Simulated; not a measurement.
Input and output of a zone-centre phonon calculation for Mg2Ge (Fm-3m, 3 atoms in the cell).

Method: PBE (plane waves, PAW).

```
CELL_PARAMETERS angstrom
      0.00000     3.18541     3.18541
      3.18541     0.00000     3.18541
      3.18541     3.18541     0.00000
ATOMIC_POSITIONS crystal
  Mg 0.25000 0.25000 0.25000
  Mg 0.75000 0.75000 0.75000
  Ge 0.00000 0.00000 0.00000
```

Reference input (self-consistent single point, DFT, PBE, plane waves, default PAW files): basis.ecutwfc = 420 eV; kpoints.mp_grid.grid = 7 7 7; hamiltonian.xc = pbe; hamiltonian.pseudopotentials = {kind: paw} (the program's default PAW files); scf.occupations.method = fermi_dirac; scf.occupations.width = 0.01 eV. This run's input differs from it in these lines:

Input for the program:
```diff
@@ -18,7 +18,7 @@
 scf:
-  occupations: { method: fermi_dirac, width: 0.01 }
-output:
-  forces: true
-  eigenvalues: true
-  stress: true
+  occupations: { method: fixed }
+phonons:
+  method: dfpt
+  dielectric: true
+  rigid_motions: translations
```

Log, with long lists cut:

```
SCF iter   1: F=—  HF=-8143.409462 eV  |F-HF|=—  |Δ(HF+E_count)|=         —  Δρ=4.42e-3  dr2=3.29e-2  ethr=1.77e-3  ⟨swp⟩=5.0  Hψ=5193  notcnv=0  defer=114
all-band conjugate gradients solve this SCF's bands
preconditioner: auto → none
SCF iter   2: F=—  HF=-8143.399797 eV  |F-HF|=—  |Δ(HF+E_count)|=   9.67e-3  Δρ=1.33e-3  dr2=1.20e-3  ethr=9.67e-5  ⟨swp⟩=2.0  Hψ=2226  notcnv=0  defer=120
SCF iter   3: F=—  HF=-8143.399766 eV  |F-HF|=—  |Δ(HF+E_count)|=   3.02e-5  Δρ=7.42e-4  dr2=2.95e-4  ethr=3.54e-6  ⟨swp⟩=2.0  Hψ=2056  notcnv=0  defer=120
SCF iter   4: F=—  HF=-8143.399834 eV  |F-HF|=—  |Δ(HF+E_count)|=   6.80e-5  Δρ=1.77e-4  dr2=2.16e-5  ethr=8.67e-7  ⟨swp⟩=2.0  Hψ=2034  notcnv=0  defer=106
SCF iter   5: F=—  HF=-8143.399841 eV  |F-HF|=—  |Δ(HF+E_count)|=   6.63e-6  Δρ=1.81e-5  dr2=1.39e-7  ethr=6.36e-8  ⟨swp⟩=2.0  Hψ=1920  notcnv=0  defer=4
SCF iter   6: F=—  HF=-8143.399841 eV  |F-HF|=—  |Δ(HF+E_count)|=   1.84e-8  Δρ=3.93e-6  dr2=6.82e-9  ethr=4.10e-10  ⟨swp⟩=2.0  Hψ=1920  notcnv=0
SCF iter   7: F=-8143.399841 eV  HF=-8143.399841 eV  |F-HF|=1.82e-12  |Δ(HF+E_count)|=   1.63e-8  Δρ=2.20e-7  dr2=1.82e-11  ethr=1.00e-12  ⟨swp⟩=6.2  Hψ=8398  notcnv=0
SCF 1 converged in 7 iterations: F = -8143.399841 eV  dr2 = 1.82e-11
DFPT response loops at Γ: preconditioner auto → Resta (q_TF=auto, 2.451 Å⁻¹)  ε∞=14.7 (no band partly filled) …
── the response to a field inside a basis, on 10×10×10 k-points: an SCF that follows is theirs, and a resumed run solves both again ──
Crystal: 3 atoms, lattice volume = 64.644 Å³
Bands: 18, of which v1, the nominal top of the filled ones, is band 17 counted from 1 (16 counted from 0)
k-points: 110
Initial density: handed on by an earlier stage of this run
Initial wavefunctions: pseudopotential atomic-orbital guess (no wavefunctions were taken with the density)
Eigensolver: Dense (110 Hₖ)
   [... lines left out ...]
WARN: field response: ε∞ stands inside a basis, on 10×10×10 points …
Free energy (F): -8143.399841 eV
Fermi energy:    6.961707 eV
   [... lines left out ...]
      ω (cm⁻¹)  modes    IR ((D/Å)²/amu)
        216.85      2            20.6129
        256.41      3             0.0000
        260.48      1            10.3065
  optical modes at Γ + LO–TO along q̂ = [0.0000, 0.0000, 1.0000]:
      ω (cm⁻¹)  modes    IR ((D/Å)²/amu)
        216.85      2            20.6129
        256.41      3             0.0000
        260.48      1            10.3065
```

The run converged in 11 iterations. 

Summary of the result:
| Item | Value |
|---|---|
| Free energy E − TS (on the zero of these files) | -8143.3998 eV |
| Top of the valence band (on the code's own zero) | 6.96 eV |
| Gap on the k-point mesh | 0.28 eV |
| Zone-centre frequencies (cm⁻¹; negative means imaginary) | 0, 0, 0, 217, 217, 217, 256, 256, 256 |
| ε∞ at this k-point mesh, which may be far from converged in small-gap cells (xx, yy, zz) | 16.3, 16.3, 16.3 |
| Born charges at this mesh (mean of the diagonal, e) | Mg 1.80, Mg 1.80, Ge -3.61 |

The starting cell has typed, rounded lattice constants, without a prior relaxation at this level. Its lattice was rescaled by up to half a per cent. The frequencies listed for the zone centre hold no LO-TO term.

Cost on one core of a shared machine: roughly 90 s.
